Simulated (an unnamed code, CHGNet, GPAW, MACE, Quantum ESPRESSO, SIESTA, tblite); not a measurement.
# SIESTA on RbB5H5 (P2_1/c) (88 atoms): settings against a plane-wave reference, part 2 of 2

Aim: run RbB5H5 (P2_1/c) (88 atoms) in SIESTA and see how near its forces come to a plane-wave reference.

Program: SIESTA 5.4.2; the method stands at each step. Banners, paths, timers and routine set-up lines are dropped from the logs unmarked, and long logs keep their key lines alone; longer cuts are marked. The potentials were converted by us to PSML.

So far. Step 2 (PBE, DZP, shift 0.01 Ry, mesh 300 Ry): Forces lie 16 % from the reference's. Step 3 (PBE, DZP, shift 0.01 Ry, mesh 100 Ry): Against the first run (16 %), the force difference from the reference is 16 %: the change moves forces by 6.3 meV/Å r.m.s., so most of the difference comes from elsewhere.

## (4) PBE, SZP, shift 0.01 Ry, mesh 300 Ry

Method: Kohn-Sham DFT, PBE, PseudoDojo 0.4.1 norm-conserving pseudopotentials (converted to PSML), numerical atomic orbitals (SZP), diagonalisation.

Input file input.fdf:

```
SystemLabel cell
NumberOfAtoms 88
NumberOfSpecies 3
%block ChemicalSpeciesLabel
  1 37 Rb
  2 5 B
  3 1 H
%endblock ChemicalSpeciesLabel
LatticeConstant 1.0 Ang
%block LatticeVectors
  7.04230 0.00000 0.00000
  0.00000 11.36880 0.00000
  -6.08516 0.00000 13.16563
%endblock LatticeVectors
PAO.BasisSize SZP
PAO.EnergyShift 0.01 Ry
XC.Functional GGA
XC.Authors PBE
MeshCutoff 300 Ry
%block kgrid_Monkhorst_Pack
  1 0 0 0.0
  0 1 0 0.0
  0 0 1 0.0
%endblock kgrid_Monkhorst_Pack
SolutionMethod diagon
OccupationFunction FD
ElectronicTemperature 580 K
SCF.Mixer.Method Pulay
SCF.Mixer.Weight 0.05
SCF.Mixer.History 8
SCF.Mix Hamiltonian
MaxSCFIterations 300
SCF.DM.Tolerance 1e-04
SCF.H.Tolerance 1.0e-3 eV
WriteForces T
Write.HirshfeldPop T
Write.VoronoiPop T
Write.DM F
Write.H F
XML.Write F
AtomicCoordinatesFormat Fractional
%block AtomicCoordinatesAndAtomicSpecies
[... 88 atom lines left out: the same atoms as in the first run ...]
%endblock AtomicCoordinatesAndAtomicSpecies
```

Started as:

```sh
> OMP_NUM_THREADS=1 siesta < input.fdf > output.txt
```

What it wrote:

```text
Version         : 5.4.2
reinit: System Name:
reinit: System Label: cell
initatom: Reading input for the pseudopotentials and atomic orbitals ----------
Species number:   1 Atomic number:   37 Label: Rb
Species number:   2 Atomic number:    5 Label: B
Species number:   3 Atomic number:    1 Label: H
Ground state valence configuration (from tables):   5s01  5p00  4d00  4f00
Ground state valence configuration (from tables):   2s02  2p01  3d00  4f00
Ground state valence configuration (from tables):   1s01  2p00  3d00  4f00
---- Processing specs for species: Rb
GGA--PBE XC_GGA_X_PBE--XC_GGA_C_PBE pb
Semicore shell(s) with  8 electrons included in the valence for Rb
---- Processing specs for species: B
GGA--PBE XC_GGA_X_PBE--XC_GGA_C_PBE pb
---- Processing specs for species: H
[... lines left out ...]
Total number of electrons:   232.000000
[... lines left out ...]
stepf: Fermi-Dirac step function
        iscf     Eharris(eV)        E_KS(eV)     FreeEng(eV)     dDmax    Ef(eV) dHmax(eV)
[... lines left out ...]
SCF Convergence by DM+H criterion
[... lines left out ...]
SCF cycle converged after 14 iterations
[... lines left out ...]
   Max   14.492922
[... lines left out ...]
   Max   14.492922    constrained
Stress tensor Voigt[x,y,z,yz,xz,xy] (kbar):      -92.42      -71.51      -71.52       -2.91       39.73        3.01
[... lines left out ...]
siesta: Etot    =     -9681.046284
siesta: FreeEng =     -9681.046284
siesta: Final energy (eV):
siesta:  Band Struct. =   -3233.463729
siesta:       Kinetic =    4199.761501
siesta:       Hartree =    2945.412778
siesta:         Exch. =   -2931.447157
siesta:         Corr. =    -292.127147
siesta:   Exch.-corr. =   -3223.574303
siesta:  Ion-electron =  -10151.283573
siesta:       Ion-ion =   -3451.362687
siesta:         Total =   -9681.046284
siesta:         Fermi =      -4.598294
siesta: Stress tensor (static) (eV/Ang**3):
siesta:    -0.057687    0.001881    0.024797
siesta:     0.001881   -0.044630   -0.001814
siesta:     0.024797   -0.001814   -0.044638
siesta: Cell volume =       1054.073255 Ang**3
siesta: Pressure (static):
siesta:                Solid            Molecule  Units
siesta:           0.00053351          0.00075259  Ry/Bohr**3
siesta:           0.04898490          0.06910008  eV/Ang**3
siesta:          78.48246758        110.71054005  kBar
    Orbital volume contribution        =          44.014134 eV
    (Free)E + p_basis*V_orbitals       =       -9637.032150 eV
    (Free)Eharris+ p_basis*V_orbitals  =       -9637.032151 eV
Hirshfeld Atomic Populations:
Atom #   charge [q] valence [e]  Species
     1     0.463466    8.536534  Rb
     2     0.455394    8.544606  Rb
     3     0.467105    8.532895  Rb
[...]
9    -0.027725    3.027725  B
    10    -0.026776    3.026776  B
    11    -0.017051    3.017051  B
[...]
49    -0.076853    1.076853  H
    50    -0.081008    1.081008  H
    51    -0.082892    1.082892  H
[...]
--------------------
 Total     0.000001
Voronoi Atomic Populations:
Atom #   charge [q] valence [e]  Species
[...]
7     0.277502    8.722498  Rb
     8     0.274313    8.725687  Rb
[...]
47     0.038608    2.961392  B
    48     0.012564    2.987436  B
[...]
87    -0.097863    1.097863  H
    88    -0.082470    1.082470  H
--------------------
 Total     0.000001
```

Compared with the plane-wave run:

* r.m.s. force component: 2.436 eV/Å
* r.m.s. difference of force components: 654.8 meV/Å
* longest difference of force vectors: 2681 meV/Å
* force difference over r.m.s. force: 32.23 %
* slope of forces against the reference's: 1.167
* correlation of force components: 0.9732
* gap (highest filled to lowest empty level): 3.263 eV
* gap difference: 0.0816 eV
* pressure: 7.848 GPa
* pressure difference: 5.756 GPa

This is a coarse setting, run to see what it loses.

Against the first run (16 %), the force difference from the reference is 32 %, with 584 basis functions against 792: the smaller basis costs accuracy.

## (5) PBE, DZ, shift 0.01 Ry, mesh 300 Ry

Method: Kohn-Sham DFT, PBE, PseudoDojo 0.4.1 norm-conserving pseudopotentials (converted to PSML), numerical atomic orbitals (DZ), diagonalisation.

Edit input.fdf of step 4 so:

```diff
@@ -14,3 +14,3 @@
 %endblock LatticeVectors
-PAO.BasisSize SZP
+PAO.BasisSize DZ
 PAO.EnergyShift 0.01 Ry
```

What it wrote:

```text
Version         : 5.4.2
reinit: System Name:
reinit: System Label: cell
initatom: Reading input for the pseudopotentials and atomic orbitals ----------
Species number:   1 Atomic number:   37 Label: Rb
Species number:   2 Atomic number:    5 Label: B
Species number:   3 Atomic number:    1 Label: H
Ground state valence configuration (from tables):   5s01  5p00  4d00  4f00
Ground state valence configuration (from tables):   2s02  2p01  3d00  4f00
Ground state valence configuration (from tables):   1s01  2p00  3d00  4f00
---- Processing specs for species: Rb
[... lines left out ...]
        iscf     Eharris(eV)        E_KS(eV)     FreeEng(eV)     dDmax    Ef(eV) dHmax(eV)
[... lines left out ...]
SCF Convergence by DM+H criterion
[... lines left out ...]
SCF cycle converged after 14 iterations
[... lines left out ...]
   Max   14.076783
[... lines left out ...]
   Max   14.076783    constrained
Stress tensor Voigt[x,y,z,yz,xz,xy] (kbar):      -68.32      -48.90      -49.30       -3.11       34.73        3.14
[... lines left out ...]
siesta: FreeEng =     -9706.845376
[... lines left out ...]
siesta:         Fermi =      -4.423470
[... lines left out ...]
siesta:     0.001957   -0.030524   -0.001941
siesta:     0.021679   -0.001941   -0.030772
siesta: Cell volume =       1054.073255 Ang**3
siesta: Pressure (static):
siesta:                Solid            Molecule  Units
siesta:           0.00037734          0.00060211  Ry/Bohr**3
siesta:           0.03464547          0.05528313  eV/Ang**3
siesta:          55.50816348         88.57333261  kBar
    Orbital volume contribution        =          33.515286 eV
    (Free)E + p_basis*V_orbitals       =       -9673.330089 eV
    (Free)Eharris+ p_basis*V_orbitals  =       -9673.330090 eV
Hirshfeld Atomic Populations:
Atom #   charge [q] valence [e]  Species
     1     0.521551    8.478449  Rb
     2     0.511885    8.488115  Rb
     3     0.523126    8.476874  Rb
[...]
9    -0.026300    3.026300  B
    10    -0.026437    3.026437  B
    11    -0.014990    3.014990  B
[...]
49    -0.087449    1.087449  H
    50    -0.091657    1.091657  H
    51    -0.094304    1.094304  H
[...]
--------------------
 Total     0.000000
Voronoi Atomic Populations:
Atom #   charge [q] valence [e]  Species
[...]
7     0.264819    8.735181  Rb
     8     0.260289    8.739711  Rb
[...]
47     0.015263    2.984737  B
    48    -0.013913    3.013913  B
[...]
87    -0.077931    1.077931  H
    88    -0.065009    1.065009  H
--------------------
 Total     0.000000
```

Numbers from this run, and their distance from the reference:

| Item | Value |
| --- | --- |
| r.m.s. force component | 2.317 eV/Å |
| r.m.s. difference of force components | 359.6 meV/Å |
| longest difference of force vectors | 2033 meV/Å |
| force difference over r.m.s. force | 17.7 % |
| slope of forces against the reference's | 1.135 |
| correlation of force components | 0.9949 |
| gap (highest filled to lowest empty level) | 3.521 eV |
| gap difference | 0.3398 eV |
| pressure | 5.551 GPa |
| pressure difference | 3.458 GPa |

This is a coarse setting, run to see what it loses.

Against the first run (16 %), the force difference from the reference is 18 %, with 448 basis functions against 792: the smaller basis costs accuracy.

## (6) PBE, SZ, shift 0.01 Ry, mesh 300 Ry

Method: Kohn-Sham DFT, PBE, PseudoDojo 0.4.1 norm-conserving pseudopotentials (converted to PSML), numerical atomic orbitals (SZ), diagonalisation.

Edit input.fdf of step 5 so:

```diff
@@ -14,3 +14,3 @@
 %endblock LatticeVectors
-PAO.BasisSize DZ
+PAO.BasisSize SZ
 PAO.EnergyShift 0.01 Ry
```

What it wrote:

```text
Version         : 5.4.2
reinit: System Name:
reinit: System Label: cell
initatom: Reading input for the pseudopotentials and atomic orbitals ----------
Species number:   1 Atomic number:   37 Label: Rb
Species number:   2 Atomic number:    5 Label: B
Species number:   3 Atomic number:    1 Label: H
Ground state valence configuration (from tables):   5s01  5p00  4d00  4f00
Ground state valence configuration (from tables):   2s02  2p01  3d00  4f00
Ground state valence configuration (from tables):   1s01  2p00  3d00  4f00
---- Processing specs for species: Rb
[... lines left out ...]
        iscf     Eharris(eV)        E_KS(eV)     FreeEng(eV)     dDmax    Ef(eV) dHmax(eV)
[... lines left out ...]
SCF Convergence by DM+H criterion
[... lines left out ...]
SCF cycle converged after 12 iterations
[... lines left out ...]
   Max   15.056959
[... lines left out ...]
   Max   15.056959    constrained
Stress tensor Voigt[x,y,z,yz,xz,xy] (kbar):     -160.64     -149.42     -152.55       -2.88       45.71        2.67
[... lines left out ...]
siesta: FreeEng =     -9653.271028
[... lines left out ...]
siesta:         Fermi =      -5.943999
[... lines left out ...]
siesta:     0.001667   -0.093263   -0.001795
siesta:     0.028533   -0.001795   -0.095213
siesta: Cell volume =       1054.073255 Ang**3
siesta: Pressure (static):
siesta:                Solid            Molecule  Units
siesta:           0.00104826          0.00115452  Ry/Bohr**3
siesta:           0.09624706          0.10600285  eV/Ang**3
siesta:         154.20478547        169.83528874  kBar
    Orbital volume contribution        =          24.706145 eV
    (Free)E + p_basis*V_orbitals       =       -9628.564883 eV
    (Free)Eharris+ p_basis*V_orbitals  =       -9628.564884 eV
Hirshfeld Atomic Populations:
Atom #   charge [q] valence [e]  Species
     1     0.329511    8.670489  Rb
     2     0.324348    8.675652  Rb
     3     0.339384    8.660616  Rb
[...]
9    -0.018166    3.018166  B
    10    -0.019087    3.019087  B
    11    -0.005016    3.005016  B
[...]
49    -0.055879    1.055879  H
    50    -0.059312    1.059312  H
    51    -0.060182    1.060182  H
[...]
--------------------
 Total     0.000002
Voronoi Atomic Populations:
Atom #   charge [q] valence [e]  Species
[...]
7     0.212293    8.787707  Rb
     8     0.207983    8.792017  Rb
[...]
47     0.054599    2.945401  B
    48     0.027325    2.972675  B
[...]
87    -0.090643    1.090643  H
    88    -0.068660    1.068660  H
--------------------
 Total     0.000002
```

Against the reference:

| Item | Value |
| --- | --- |
| r.m.s. force component | 2.635 eV/Å |
| r.m.s. difference of force components | 1076 meV/Å |
| longest difference of force vectors | 4125 meV/Å |
| force difference over r.m.s. force | 52.95 % |
| slope of forces against the reference's | 1.201 |
| correlation of force components | 0.926 |
| gap (highest filled to lowest empty level) | 3.441 eV |
| gap difference | 0.2598 eV |
| pressure | 15.42 GPa |
| pressure difference | 13.33 GPa |

This is a coarse setting, run to see what it loses.

Against the first run (16 %), the force difference from the reference is 53 %, with 240 basis functions against 792: the smaller basis costs accuracy.

## (7) All runs compared

Differences are against the plane-wave reference, forces as r.m.s. over components; share is that over the reference's r.m.s. force, slope the least-squares factor from reference forces to these. Total energies of different programs have different zeros and aren't compared.

```
                                                 run  Δ force, r.m.s. (meV/Å)  share (%)  slope  Δ pressure (GPa)  Δ gap (eV)
                                           reference                        -          -      -                 -           -
         SIESTA PBE, DZP, shift 0.01 Ry, mesh 300 Ry                      323       15.9  1.099              3.63      0.0562
SIESTA PBE, DZP, shift 0.01 Ry, mesh 100 Ry (coarse)                      323       15.9  1.099              3.62      0.0562
SIESTA PBE, SZP, shift 0.01 Ry, mesh 300 Ry (coarse)                      655       32.2  1.167              5.76      0.0816
 SIESTA PBE, DZ, shift 0.01 Ry, mesh 300 Ry (coarse)                      360       17.7  1.135              3.46       0.340
 SIESTA PBE, SZ, shift 0.01 Ry, mesh 300 Ry (coarse)                     1076       52.9  1.201              13.3       0.260
```

Rows marked coarse were listed beforehand as settings not expected to be converged; some can still land near the reference.

Within one program, basis, potentials and functional, energies share a zero. Each run against its twin at the usual cutoff or grid and solver:

```
                                        run                             twin  Δ energy (meV/atom)  Δ force, r.m.s. (meV/Å)
SIESTA PBE, DZP, shift 0.01 Ry, mesh 100 Ry  DZP, shift 0.01 Ry, mesh 300 Ry               0.0459                     6.32
```

## (8) What came out

```
nearest in forces : a tie at 16 % of 2 runs: SIESTA PBE, DZP, shift 0.01 Ry, mesh 300 Ry; SIESTA PBE, DZP, shift 0.01 Ry, mesh 100 Ry (coarse)
```

The PBE run in local orbitals, coarse settings apart, differs by 16 % (SIESTA PBE, DZP, shift 0.01 Ry, mesh 300 Ry); basis, grid and potentials can all enter. Runs with settings chosen to be coarse differ by 16 % (SIESTA PBE, DZP, shift 0.01 Ry, mesh 100 Ry) to 53 % (SIESTA PBE, SZ, shift 0.01 Ry, mesh 300 Ry), their programs' other errors included. SIESTA PBE, DZP, shift 0.01 Ry, mesh 100 Ry: its pressure misses by +3.6 GPa. SIESTA PBE, SZP, shift 0.01 Ry, mesh 300 Ry stiffens the forces by a factor of 1.17 while following their directions (correlation 0.973); the slopes of the 5 SIESTA runs lie between 1.10 and 1.20. At the same functional, gaps differ from the reference's 3.18 eV by between +0.06 and +0.34 eV. These are spacings on the run's k-points, which needn't hold the band edges. In pressure, SIESTA PBE, SZ, shift 0.01 Ry, mesh 300 Ry misses by +13.3 GPa, at the same functional. The reference's pressure holds the uncorrected Pulay stress of its 45 Ry basis, so small pressure differences, and their order, may be the reference's own error. The published positions, changed by the recipe (random displacements or longer bonds to H), lie far from the minimum at this level of theory. The reference's pressure of 2.1 GPa belongs to a cell and atoms that aren't relaxed at this level. The electronic-structure runs sample only Γ, in a cell whose shortest periodic width is 6 Å.

[Also dropped from logs without a mark: logging warnings of Python, and SIESTA's first energy breakdown and zero terms.]

[Logs are printed without paths, hosts, clocks, repeated set-up lines and the standing remarks that a program may print on its own settings, such as how far it seeks lower states.]

[Hosts, paths, dates, database ids (printed as entryN), source tags and the programs' standing remarks are cut or masked in the printed files.]

[This study's Quantum ESPRESSO runs used version 7.5.]
